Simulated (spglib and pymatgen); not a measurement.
**NaCdF₃ in R3c**

Space group R3c, hexagonal axes (No. 161); a = 5.726 Å, b = 5.726 Å, c = 14.976 Å, α = 90.00°, β = 90.00°, γ = 120.00°

| atom | site | symmetry | x | y | z |
|---|---|---|---|---|---|
| Na | 6a | 3. | 0.0000 | 0.0000 | 0.2916 |
| Cd | 6a | 3. | 0.0000 | 0.0000 | 0.0026 |
| F | 18b | 1 | 0.0423 | 0.3658 | 0.0673 |

**Question.** What layers does a cut along (001) meet, and what is the surface unit cell?

**Answer.** Surface mesh 5.726 Å × 5.726 Å, angle 120.0°, area 28.40 Å². The stacking repeats (up to a lateral shift) every 4.992 Å. Layers (atoms within 0.1 Å grouped), per mesh:

```csv
layer,height (Å),atoms,formal charge,gap to next (Å)
1,0.00,F3,-3,0.86
2,0.86,Na,+1,0.66
3,1.53,Cd,+2,0.97
4,2.50,F3,-3,0.86
5,3.36,Na,+1,0.66
6,4.02,Cd,+2,0.97
```

With formal charges Na +1, Cd +2, F -1: every repeat unit of whole layers carries a dipole, Tasker type III (polar); the ideal cut needs charge compensation.

Structure: Materials Project mp-4360, relaxed with DFT. Worked out with spglib and pymatgen to 0.01 Å.
